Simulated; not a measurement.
Reaction: C3H8O (propan-2-ol, SMILES OC(C)C) → HO (SMILES [OH], doublet) + C3H7 (SMILES C[CH]C, doublet) (the C-O bond breaks)
Each species at its own B3LYP-D3(BJ)/def2-TZVP minimum, one conformer.

Total energies in hartree. Radicals and triplets start from unrestricted determinants; spin-orbit coupling is neglected. Cores are frozen in correlated methods. No relativity.

```tsv
species	HF/cc-pVTZ	CCSD(T)/cc-pVTZ	HF/cc-pVQZ	CCSD(T)/cc-pVQZ	CCSD(T)/cc-pVDZ	CCSDT(Q)/cc-pVDZ
1: C3H8O (propan-2-ol, SMILES CC(O)C)	-193.19479	-194.04098	-193.20884	-194.10209	-193.82752	-193.82962
2: HO (SMILES [OH], doublet)	-75.41896	-75.63769	-75.42557	-75.66159	-75.55935	-75.55979
3: C3H7 (SMILES C[CH]C, doublet)	-117.67919	-118.24596	-117.68682	-118.28099	-118.11766	-118.11923
```

**Question.** Work out the bond dissociation energy (electronic) in kJ/mol: take Hartree-Fock from cc-pVQZ, extrapolate the CCSD(T) correlation energy as X^-3 (X = 3, 4), and add CCSDT(Q) - CCSD(T) in cc-pVDZ. 1 hartree = 2625.5 kJ/mol.

**Answer.** 
Species 1: correlation (64·(-0.89325) - 27·(-0.84619))/37 = -0.92759; step -0.00210; E1 = -193.20884 + (-0.92759) + (-0.00210) = -194.13853
Species 2: correlation (64·(-0.23602) - 27·(-0.21873))/37 = -0.24864; step -0.00044; E2 = -75.42557 + (-0.24864) + (-0.00044) = -75.67465
Species 3: correlation (64·(-0.59417) - 27·(-0.56677))/37 = -0.61416; step -0.00157; E3 = -117.68682 + (-0.61416) + (-0.00157) = -118.30255
-1·E1 +1·E2 +1·E3 = 0.16133 hartree = 423.6 kJ/mol.
